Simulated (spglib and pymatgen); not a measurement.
Sc5Ga3 in C2/m

Space group C2/m (No. 12); a = 8.0656 Å, b = 13.9627 Å, c = 5.9606 Å, α = γ = 90.00°, β = 91.56°

| atom | site | symmetry | x | y | z |
|---|---|---|---|---|---|
| Sc | 4h | 2 | 0.5000 | 0.3177 | 0.5000 |
| Sc | 8j | 1 | 0.1232 | 0.3797 | 0.2426 |
| Sc | 4i | m | 0.2664 | 0.0000 | 0.2619 |
| Sc | 4g | 2 | 0.0000 | 0.1502 | 0.0000 |
| Ga | 4i | m | 0.0946 | 0.0000 | 0.6953 |
| Ga | 8j | 1 | 0.2997 | 0.2013 | 0.2165 |

Question: Decompose the zone-centre vibrations into irreducible representations and say which are IR or Raman active.

Answer: Point group 2/m, 16 atoms in the primitive cell, 48 modes. Γ = 12Ag + 12Bg + 10Au + 14Bu. Acoustic: Au + 2Bu. IR active: 9Au + 12Bu. Raman active: 12Ag + 12Bg. Silent: none. (Labels as in phonopy's character tables, standard setting.)

Question: Can this crystal be polar, piezoelectric or chiral, and how many independent tensor components has it?

Answer: 
```
Item                                                                                                        Result
------------------------  ----------------------------------------------------------------------------------------
Point group                                                                                                    2/m
Centre of inversion                                                                                            yes
Chiral (Sohncke) group                                                                                          no
Spontaneous polarisation                                                                                 forbidden
Dielectric tensor                                                       4 independent; non-zero ε11, ε22, ε33, ε13
Piezoelectric tensor                                                                                      all zero
Elastic tensor            13 independent; non-zero C11, C12, C13, C15, C22, C23, C25, C33, C35, C44, C46, C55, C66
```

(Cartesian frame: b along y, a along x; Voigt indices.)

The structure is the DFT-relaxed one (GGA, GGA+U or r2SCAN) of Materials Project entry mp-1179520. (spglib and pymatgen; tolerance 0.01 Å.)
